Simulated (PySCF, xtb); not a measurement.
Zn(F)(NH2) (FH2NZn), SMILES [NH2][Zn][F]. The values are those of a single conformer.

Harmonic wavenumbers (cm⁻¹) from xtb with GFN2-xTB at its own minimum, in rising order: 83, 88, 405, 513, 649, 691, 1503, 3444, 3461.

### Question
What does PBE-D3(BJ)/def2-TZVP in PySCF 2.14.0 give at its own minimum? (Estimate from the structure and the level; the computed values follow.)

### Answer
161, 167, 537, 598, 717, 817, 1517, 3409, 3497. Paired by order, the mean absolute difference is 73 cm⁻¹ and the zero-point energies are 15.5 and 16.3 kcal/mol.
